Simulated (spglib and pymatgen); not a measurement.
# Nb$_{3}$B$_{2}$ in P4/mbm

Space group P4/mbm (No. 127); a = 6.2328 Å, b = 6.2328 Å, c = 3.3115 Å, α = 90.00°, β = 90.00°, γ = 90.00°

```tsv
atom	site	symmetry	x	y	z
Nb	2a	4/m..	0.0000	0.0000	0.0000
Nb	4h	m.2m	0.3217	0.1783	0.5000
B	4g	m.2m	0.1051	0.3949	0.0000
```

**Question.** Generate every atomic position in the conventional cell.

**Answer.** 10 atoms, in fractional coordinates:

| atom | x | y | z |
|---|---|---|---|
| Nb | 0.0000 | 0.0000 | 0.0000 |
| Nb | 0.5000 | 0.5000 | 0.0000 |
| Nb | 0.1783 | 0.6783 | 0.5000 |
| Nb | 0.3217 | 0.1783 | 0.5000 |
| Nb | 0.6783 | 0.8217 | 0.5000 |
| Nb | 0.8217 | 0.3217 | 0.5000 |
| B | 0.1051 | 0.3949 | 0.0000 |
| B | 0.3949 | 0.8949 | 0.0000 |
| B | 0.6051 | 0.1051 | 0.0000 |
| B | 0.8949 | 0.6051 | 0.0000 |

The structure is the DFT-relaxed one (GGA, GGA+U or r2SCAN) of Materials Project entry mp-20689. Worked out with spglib and pymatgen to 0.01 Å.
